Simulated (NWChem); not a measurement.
```csv
,SMILES,formula,geometry optimised at
A,[C@H](C=O)([SiH3])F,C2H5FOSi,PBE0/def2-SVP
B,C(Br)(=C)F,C2H2BrF,PBE0/def2-SVP
C,FC(F)[SiH2][SiH3],CH6F2Si2,B3LYP/6-31G* (spherical d)
D,O[SiH2][SiH](Cl)Cl,Si2H4OCl2,PBE-D3(BJ)/def2-SVP
```

**Question.** Rank by solvation free energy in water, lowest first, as NWChem gives it at PBE0/6-31G* with SMD on gas-phase geometries. Flexible species stand in one conformer each, which need not be the lowest.

**Answer.** D (-3.2 kcal/mol), A (-1.3 kcal/mol), B (0.8 kcal/mol), C (2.1 kcal/mol)
